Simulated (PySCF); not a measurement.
Computed shifts of a molecule C8H8, PBE/pcSseg-1 in PySCF, GIAO, gas phase, equivalent atoms averaged, in ppm (number of nuclei): ¹³C: 147.8 (2), 137.1 (4), 122.8 (2). ¹H: 6.67 (4), 5.47 (4). References: ¹³C against TMS (σ = 182.0 ppm); ¹H against TMS (σ = 31.49 ppm), references at their B3LYP-D3(BJ)/def2-TZVP geometries, non-relativistic. Geometry: B3LYP-D3(BJ)/def2-SVP. The values are those of a single conformer.

Task: Identify the compound among the candidates.
A) CC#CC1C=CC=C1
B) C=c1ccc(=C)cc1
C) C#CC(=C=CC)C=C
D) C#CCCC#CC=C

Result: B, C=c1ccc(=C)cc1
